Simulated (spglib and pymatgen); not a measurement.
A powder of Li3VH12O10 is trigonal.

Simulated powder pattern, Cu Kα, λ = 1.54184 Å (kinematic, ideal powder, no thermal factors, no anomalous dispersion; the 18 strongest lines at most, above 1 %, up to 2θ = 90°):

```json
[
 {"2θ (°)": "14.58", "I/Imax (%)": "56"},
 {"2θ (°)": "18.21", "I/Imax (%)": "40"},
 {"2θ (°)": "22.88", "I/Imax (%)": "17"},
 {"2θ (°)": "23.40", "I/Imax (%)": "17"},
 {"2θ (°)": "29.39", "I/Imax (%)": "5.5"},
 {"2θ (°)": "29.81", "I/Imax (%)": "100"},
 {"2θ (°)": "30.62", "I/Imax (%)": "35"},
 {"2θ (°)": "31.81", "I/Imax (%)": "8.4"},
 {"2θ (°)": "34.80", "I/Imax (%)": "15"},
 {"2θ (°)": "35.86", "I/Imax (%)": "5.8"},
 {"2θ (°)": "36.90", "I/Imax (%)": "6.0"},
 {"2θ (°)": "39.87", "I/Imax (%)": "5.6"},
 {"2θ (°)": "44.74", "I/Imax (%)": "5.6"},
 {"2θ (°)": "48.14", "I/Imax (%)": "5.6"},
 {"2θ (°)": "49.50", "I/Imax (%)": "23"},
 {"2θ (°)": "50.56", "I/Imax (%)": "21"},
 {"2θ (°)": "58.86", "I/Imax (%)": "6.0"},
 {"2θ (°)": "59.33", "I/Imax (%)": "10"}
]
```

Problem. Index the lines and give the lattice centring and cell parameters.

Solution. Centring R, a = b = 9.744 Å, c = 8.759 Å, α = β = 90.00°, γ = 120.00°. Lines: 14.58° (1 0 -1 1), 18.21° (1 1 -2 0), 22.88° (0 1 -1 2), 23.40° (0 2 -2 1), 29.39° (2 0 -2 2), 29.81° (3 -1 -2 1)+(2 1 -3 1), 30.62° (0003), 31.81° (3 0 -3 0), 34.80° (1 2 -3 2)+(3 -2 -1 2), 35.86° (2 -1 -1 3)+(1 1 -2 3), 36.90° (2 2 -4 0), 39.87° (4 -3 -1 1)+(1 3 -4 1), 44.74° (3 0 -3 3)+(0 3 -3 3), 48.14° (5 -2 -3 1)+(3 2 -5 1), 49.50° (4 1 -5 0)+(1 4 -5 0), 50.56° (3 -1 -2 4)+(2 1 -3 4), 58.86° (2 4 -6 1)+(6 -4 -2 1), 59.33° (4 1 -5 3)+(5 -4 -1 3). The structure behind the pattern has space group R3, hexagonal axes (No. 146); the lines alone need not fix it.

Coordinates from mp-1193122 of the Materials Project (computed, not measured). Worked out with spglib and pymatgen to 0.01 Å.
